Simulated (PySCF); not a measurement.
Gas-phase reaction: O + Cl2 + 2 AlHCl2 → AlCl3.H2O + AlCl3

Computed with PySCF and rigid-rotor harmonic-oscillator thermochemistry at 1 bar. † marks an energy on the PBE0/def2-TZVP geometry and frequencies; other levels use their own. MP2 freezes the core. Open shells (unrestricted): O (multiplicity 3); the rest are closed-shell singlets. Spin-orbit splitting is ignored; it lowers the true energy and changes the entropy of O. B3LYP is the form with VWN-RPA correlation. Adducts (AlCl3.H2O) have no counterpoise correction, and HF, PBE, BLYP, B3LYP and PBE0 lack dispersion. AlHCl2, AlCl3.H2O: computed as isolated molecules; such fragments, hydroxides, amides, oligomers or adducts are transient or little studied in the gas. MP2 isn't extrapolated to the basis-set limit.

```json
[
 {"level": "B3LYP/def2-TZVP†", "ΔH°(298 K), kJ": "___"},
 {"level": "BLYP/def2-TZVP†", "ΔH°(298 K), kJ": "___"},
 {"level": "HF/def2-TZVP†", "ΔH°(298 K), kJ": "-829"},
 {"level": "M06-2X/def2-TZVP†", "ΔH°(298 K), kJ": "-1067"},
 {"level": "MP2/def2-SVP†", "ΔH°(298 K), kJ": "-1090"},
 {"level": "PBE/def2-SVP", "ΔH°(298 K), kJ": "___"},
 {"level": "PBE/def2-TZVP†", "ΔH°(298 K), kJ": "-1032"},
 {"level": "PBE0/def2-QZVP†", "ΔH°(298 K), kJ": "-1033"},
 {"level": "LDA/def2-TZVP†", "ΔH°(298 K), kJ": "___"},
 {"level": "ωB97M-V/def2-TZVP†", "ΔH°(298 K), kJ": "-1048"},
 {"level": "ωB97X-V/def2-TZVP†", "ΔH°(298 K), kJ": "-1043"}
]
```

**Question.** Some entries are withheld; supply them.

**Answer.** 
- B3LYP/def2-TZVP†, ΔH°(298 K), kJ: -998
- BLYP/def2-TZVP†, ΔH°(298 K), kJ: -981
- PBE/def2-SVP, ΔH°(298 K), kJ: -1071
- LDA/def2-TZVP†, ΔH°(298 K), kJ: -1171
